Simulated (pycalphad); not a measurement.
All values are pycalphad results on the COST 507 light-alloy database (1999) (1 atm), not direct measurements. The data set is of 1999 and partly superseded. The system is extrapolated from its subsystems; higher-order compounds may be missing. Phase fractions are per mole of atoms.

Give the equilibrium state of Al-3.354Cu-0.9217Zn (wt.%) at 900 K.

FCC_A1, fraction 0.795, with 1.2 Cu, 0.75 Zn wt.%; LIQUID, fraction 0.205, with 11.2 Cu, 1.6 Zn wt.%.

Give the equilibrium state of Al-3.354Cu-0.9217Zn (wt.%) at 680 K.


```
T = 680.00 K, P = 101325 Pa, N = 1 mol of atoms
G = -24700 J/mol, H = 9820 J/mol, S = 50.77 J/(mol K)  (SER reference)
chemical potentials (J/mol): Al -23919, Cu -69891, Zn -52205
phase             fraction      x(Al)      x(Cu)      x(Zn)
FCC_A1              0.9759     0.9891     0.0069     0.0040
ALCU_THETA          0.0241     0.6726     0.3274       none
```

Database names, with the compositions (at.%) that they take in these runs: ALCU_THETA: Al 67 Cu 32. FCC_A1 is fcc. An entry "none" or "no" means that the model of the phase leaves that element out.
